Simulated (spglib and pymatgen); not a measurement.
Simulated powder pattern, Fe Kα, λ = 1.93735 Å (kinematic, ideal powder, no thermal factors, no anomalous dispersion; the 14 strongest lines at most, above 1 %, up to 2θ = 90°):

```tsv
2θ (°)	I/Imax (%)
19.24	41
39.76	45
39.81	25
43.80	70
45.39	45
45.50	100
45.79	92
45.97	47
72.15	16
72.23	32
81.48	19
87.83	19
88.37	19
89.08	19
```

Question: Pick the candidate that matches the pattern.
A. ZrO2, Pnma (No. 62), a = 10.3739 Å, b = 3.4749 Å, c = 3.7929 Å, α = β = γ = 90.00°
B. MgSc, Pmma (No. 51), a = 5.1987 Å, b = 3.3628 Å, c = 5.3489 Å, α = β = γ = 90.00°
C. MgZr3, Pm-3m (No. 221), a = b = c = 4.4806 Å, α = β = γ = 90.00°
D. ZrSc2, C2/m (No. 12), a = 11.9184 Å, b = 3.2902 Å, c = 7.6506 Å, α = γ = 90.00°, β = 103.42°

Answer: D, ZrSc2, C2/m (No. 12), a = 11.9184 Å, b = 3.2902 Å, c = 7.6506 Å, α = γ = 90.00°, β = 103.42°

Other candidates: ZrO2, DFT-relaxed, Materials Project mp-755759; MgZr3, DFT-relaxed, Materials Project mp-1094768; MgSc, DFT-relaxed, Materials Project mp-1185947.

Structure: Materials Project mp-1077791, relaxed with DFT. Worked out with spglib and pymatgen to 0.01 Å.
